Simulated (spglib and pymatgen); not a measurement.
Space group P6₃/mmc (No. 194); a = b = 7.6483 Å, c = 6.5099 Å, α = β = 90.00°, γ = 120.00°

```
atom  site  symmetry       x       y       z
----  ----  --------  ------  ------  ------
Cs      2d      -6m2  0.6667  0.3333  0.2500
Mg      2a      -3m.  0.0000  0.0000  0.0000
Br      6h       mm2  0.1602  0.3203  0.2500
```

Question: Which lines does a powder of this crystal give with Co Kα radiation (λ = 1.79026 Å)?

Answer: Simulated powder pattern, Co Kα, λ = 1.79026 Å (kinematic, ideal powder, no thermal factors, no anomalous dispersion; the 30 strongest lines at most, above 1 %, up to 2θ = 90°):

| 2θ (°) | d (Å) | I/Imax (%) | hkl |
|---|---|---|---|
| 22.23 | 4.643 | 6.7 | (1 0 -1 1) |
| 27.07 | 3.824 | 5.2 | (1 1 -2 0) |
| 31.36 | 3.312 | 17 | (2 0 -2 0) |
| 31.92 | 3.255 | 25 | (0002) |
| 35.31 | 2.952 | 100 | (2 0 -2 1) |
| 35.69 | 2.921 | 1.3 | (1 0 -1 2) |
| 45.36 | 2.321 | 21 | (2 0 -2 2) |
| 47.84 | 2.208 | 1.1 | (3 0 -3 0) |
| 53.63 | 1.984 | 3.1 | (2 1 -3 2) |
| 55.83 | 1.912 | 20 | (2 2 -4 0) |
| 59.10 | 1.815 | 23 | (2 0 -2 3) |
| 60.83 | 1.768 | 1.1 | (3 1 -4 1) |
| 65.44 | 1.656 | 2.0 | (4 0 -4 0) |
| 65.77 | 1.649 | 19 | (2 2 -4 2) |
| 66.74 | 1.627 | 4.1 | (0004) |
| 67.80 | 1.605 | 15 | (4 0 -4 1) |
| 74.44 | 1.480 | 1.0 | (3 2 -5 1) |
| 74.67 | 1.476 | 4.9 | (4 0 -4 2) |
| 75.59 | 1.461 | 2.8 | (2 0 -2 4) |
| 85.68 | 1.316 | 8.3 | (4 0 -4 3) |

The structure is the DFT-relaxed one (GGA, GGA+U or r2SCAN) of Materials Project entry mp-29750. By spglib and pymatgen, symprec 0.01 Å.
